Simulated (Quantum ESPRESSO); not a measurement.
Field gradients of K$_{2}$YInCl$_{6}$ from a PBE PAW density (pw.x of a modified build of Quantum ESPRESSO, JTH datasets) with the all-electron reconstruction of Petrilli and co-workers, 25 Ha, k-mesh 4×4×4 through Γ:

```yaml
crystal:
  lattice:
    - [0.00000, 5.67310, 5.67310]
    - [5.67310, 0.00000, 5.67310]
    - [5.67310, 5.67310, 0.00000]
  atoms:
    - { symbol: K, position: [0.75000, 0.75000, 0.75000] }
    - { symbol: K, position: [0.25000, 0.25000, 0.25000] }
    - { symbol: Y, position: [0.00000, 0.00000, 0.00000] }
    - { symbol: In, position: [0.50000, 0.50000, 0.50000] }
    - { symbol: Cl, position: [0.76748, 0.23252, 0.23252] }
    - { symbol: Cl, position: [0.23252, 0.76748, 0.76748] }
    - { symbol: Cl, position: [0.23252, 0.76748, 0.23252] }
    - { symbol: Cl, position: [0.76748, 0.23252, 0.76748] }
    - { symbol: Cl, position: [0.23252, 0.23252, 0.76748] }
    - { symbol: Cl, position: [0.76748, 0.76748, 0.23252] }
```
The cell comes from the Materials Project (a computed structure). It is K2YInCl6 in Fm-3m; whether this form has been observed was not checked. Stability against distortions was not tested. The run has no spin polarisation.

Vzz is the sum of three terms, each taken along its main axis: the smooth valence density, the ions (nucleus and frozen core) with the augmentation charges of all other spheres, and the all-electron minus smooth density in the atom's own sphere. The split hangs on the datasets.  Cores are frozen. Against all-electron runs on small test molecules, this scheme's |Vzz| missed by −3 to −9 % on Cl.

```tsv
site	smooth valence density	ions and other spheres	own sphere	Vzz (a.u.)
Cl (atoms 5, 6, 7, 8, 9, 10)	-0.225	0.254	?	?
```

Question: Fill in the missing entries.

Answer: 
- Cl (atoms 5, 6, 7, 8, 9, 10), own sphere: 0.398
- Cl (atoms 5, 6, 7, 8, 9, 10), Vzz (a.u.): 0.427
